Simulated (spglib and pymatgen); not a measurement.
La7CoI12: trigonal, a = 16.2761 Å, b = 16.2761 Å, c = 11.0731 Å, α = 90.00°, β = 90.00°, γ = 120.00°.

Problem. Give the spacings of the planes (0 1 -1) and (1 3 -1) and the angle between them.

Solution. d(0 1 -1) = 8.708 Å, d(1 3 -1) = 3.686 Å, angle between normals 34.2°; both lie in the zone [2 -1 -1].

Problem. Compute d for (2 -2 3) and (012) and their interplanar angle.

Solution. d(2 -2 3) = 3.270 Å, d(012) = 5.153 Å, angle between normals 42.3°; both lie in the zone [-7 -4 2].

Problem. Compute d for (-1 0 3) and (313) and their interplanar angle.

Solution. d(-1 0 3) = 3.571 Å, d(313) = 2.684 Å, angle between normals 57.7°; both lie in the zone [-3 12 -1].

The structure is the DFT-relaxed one (GGA, GGA+U or r2SCAN) of Materials Project entry mp-1223204. By spglib and pymatgen, symprec 0.01 Å.
